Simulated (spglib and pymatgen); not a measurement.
Space group Pnma (No. 62); a = 6.454 Å, b = 3.493 Å, c = 6.242 Å, α = 90.00°, β = 90.00°, γ = 90.00°

| atom | site | symmetry | x | y | z |
|---|---|---|---|---|---|
| Ti | 4c | .m. | 0.0060 | 0.2500 | 0.8079 |
| Se | 4c | .m. | 0.2160 | 0.2500 | 0.4171 |

**Question.** Generate every atomic position in the conventional cell.

**Answer.** 8 atoms, in fractional coordinates:

| atom | x | y | z |
|---|---|---|---|
| Ti | 0.0060 | 0.2500 | 0.8079 |
| Ti | 0.4940 | 0.7500 | 0.3079 |
| Ti | 0.5060 | 0.2500 | 0.6921 |
| Ti | 0.9940 | 0.7500 | 0.1921 |
| Se | 0.2160 | 0.2500 | 0.4171 |
| Se | 0.2840 | 0.7500 | 0.9171 |
| Se | 0.7160 | 0.2500 | 0.0829 |
| Se | 0.7840 | 0.7500 | 0.5829 |

Coordinates from mp-571651 of the Materials Project (computed, not measured). Analysis: spglib and pymatgen, 0.01 Å.
